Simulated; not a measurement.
Some atoms of an NVE trajectory of Si, cell Si64, first heated far above this temperature, then brought to it [in the run: it was liquid; mean temperature 2185 K (target 2110 K); density 2.43 g/cm³, volume -4 % from the start crystal's; mean pressure 0.5 GPa against a target of 0]; time step 2.0 fs, velocity Verlet. These are PBE (plane waves, PAW) values and carry that method's errors. On the run's last frame a denser k-mesh moved the forces by 0.086 eV/Å rms, the static pressure by 0.05 GPa and the free energy by 5 meV/atom, which is about how far such values are converged.

| atom | mass (u) | x y z (Å) | v (Å/fs) | F (eV/Å) |
|---|---|---|---|---|
| Si14 | 28.085 | 0.90170 -4.54544 10.32456 | 0.000991 -0.005012 -0.002612 | -0.1328 2.0497 1.6009 |
| Si35 | 28.085 | 1.42594 6.96070 4.88334 | -0.011585 -0.006160 0.002135 | 1.1289 0.3886 -0.6623 |
| Si48 | 28.085 | -2.85140 5.53420 2.54535 | -0.021393 -0.001572 0.016952 | -0.3087 0.9207 1.4436 |
| Si62 | 28.085 | 17.74756 8.78328 28.20203 | -0.008066 0.000593 -0.000456 | 1.4862 -0.1875 1.0311 |

Task: Give their positions one step later.

Result: x' = x + vΔt + FΔt²/(2m), with 1 eV/(Å·u) = 0.0096485 Å/fs².
| atom | x' y' z' (Å) |
|---|---|
| Si14 | 0.90359 -4.55406 10.32043 |
| Si35 | 1.40355 6.94865 4.88715 |
| Si48 | -2.89440 5.53169 2.58024 |
| Si62 | 17.73245 8.78434 28.20182 |
